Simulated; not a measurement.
Species: C₆H₆O₂, SMILES `Oc1ccc(O)cc1` with one electron removed (charge 1, multiplicity 2).

Problem. Give a relaxed geometry from B3LYP-D3(BJ)/def2-SVP.

Solution. This is not unique; one that fits is the end point of this relaxation, one of several conformers (outside a Z-matrix the atoms follow the SMILES, hydrogens last).
Cartesian coordinates (Å) in one orientation:
```xyz
14

O      2.576     0.773     0.296
C      1.339     0.359     0.147
C      0.998    -1.006    -0.095
C     -0.318    -1.359    -0.239
C     -1.339    -0.359    -0.147
O     -2.576    -0.773    -0.296
C     -0.998     1.006     0.095
C      0.318     1.359     0.239
H      3.234     0.059     0.225
H      1.786    -1.760    -0.164
H     -0.621    -2.391    -0.425
H     -3.234    -0.059    -0.225
H     -1.786     1.760     0.164
H      0.621     2.391     0.425
```
